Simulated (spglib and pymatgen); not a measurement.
# Pr(AlGe)2: one structure

Space group P-3m1 (No. 164); a = b = 4.2665 Å, c = 6.9614 Å, α = β = 90.00°, γ = 120.00°

| atom | site | symmetry | x | y | z |
|---|---|---|---|---|---|
| Pr | 1a | -3m. | 0.0000 | 0.0000 | 0.0000 |
| Al | 2d | 3m. | 0.6667 | 0.3333 | 0.3611 |
| Ge | 2d | 3m. | 0.3333 | 0.6667 | 0.2709 |

Q: Which lines does a powder of this crystal give with Cu Kα radiation (λ = 1.54184 Å)?

A: Simulated powder pattern, Cu Kα, λ = 1.54184 Å (kinematic, ideal powder, no thermal factors, no anomalous dispersion; the 30 strongest lines at most, above 1 %, up to 2θ = 90°):

| 2θ (°) | d (Å) | I/Imax (%) | hkl |
|---|---|---|---|
| 12.72 | 6.961 | 18 | (0001) |
| 24.09 | 3.695 | 2.4 | (1 0 -1 0) |
| 27.33 | 3.264 | 100 | (0 1 -1 1)+(1 0 -1 1) |
| 35.43 | 2.534 | 65 | (0 1 -1 2)+(1 0 -1 2) |
| 38.81 | 2.320 | 11 | (0003) |
| 42.37 | 2.133 | 49 | (1 1 -2 0) |
| 44.42 | 2.040 | 5.4 | (1 1 -2 1) |
| 46.20 | 1.965 | 18 | (1 0 -1 3)+(0 1 -1 3) |
| 51.16 | 1.786 | 18 | (2 0 -2 1)+(0 2 -2 1) |
| 52.59 | 1.740 | 3.5 | (0004) |
| 56.38 | 1.632 | 17 | (2 0 -2 2)+(0 2 -2 2) |
| 58.63 | 1.574 | 3.9 | (0 1 -1 4)+(1 0 -1 4) |
| 58.80 | 1.570 | 19 | (1 1 -2 3) |
| 64.47 | 1.445 | 6.7 | (0 2 -2 3)+(2 0 -2 3) |
| 68.53 | 1.369 | 14 | (1 2 -3 1)+(2 1 -3 1) |
| 69.74 | 1.349 | 9.0 | (1 1 -2 4) |
| 72.56 | 1.303 | 8.7 | (0 1 -1 5)+(1 0 -1 5) |
| 73.00 | 1.296 | 15 | (1 2 -3 2)+(2 1 -3 2) |
| 74.97 | 1.267 | 1.9 | (2 0 -2 4)+(0 2 -2 4) |
| 77.50 | 1.232 | 8.1 | (3 0 -3 0) |
| 78.94 | 1.213 | 1.0 | (3 0 -3 1)+(0 3 -3 1) |
| 80.22 | 1.197 | 7.1 | (2 1 -3 3)+(1 2 -3 3) |
| 87.79 | 1.112 | 5.4 | (2 0 -2 5)+(0 2 -2 5) |
| 88.28 | 1.107 | 5.1 | (1 0 -1 6)+(0 1 -1 6) |

Coordinates from mp-1207205 of the Materials Project (computed, not measured). By spglib and pymatgen, symprec 0.01 Å.
